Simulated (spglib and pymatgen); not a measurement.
Sr$_{2}$ErTaO$_{6}$: monoclinic, a = 5.8205 Å, b = 5.9189 Å, c = 10.1104 Å, α = 90.00°, β = 125.02°, γ = 90.00°.

Question: Compute d for (301) and (221) and their interplanar angle.

Answer: d(301) = 1.417 Å, d(221) = 1.660 Å, angle between normals 34.3°; both lie in the zone [-2 -1 6].

Question: Compute d for (-2 -1 3) and (1 1 -1) and their interplanar angle.

Answer: d(-2 -1 3) = 2.489 Å, d(1 1 -1) = 4.150 Å, angle between normals 154.9°; both lie in the zone [-2 1 -1].

Question: Give the spacings of the planes (320) and (112) and the angle between them.

Answer: d(320) = 1.400 Å, d(112) = 2.300 Å, angle between normals 27.2°; both lie in the zone [4 -6 1].

Coordinates from mp-1208927 of the Materials Project (computed, not measured). Analysis: spglib and pymatgen, 0.01 Å.
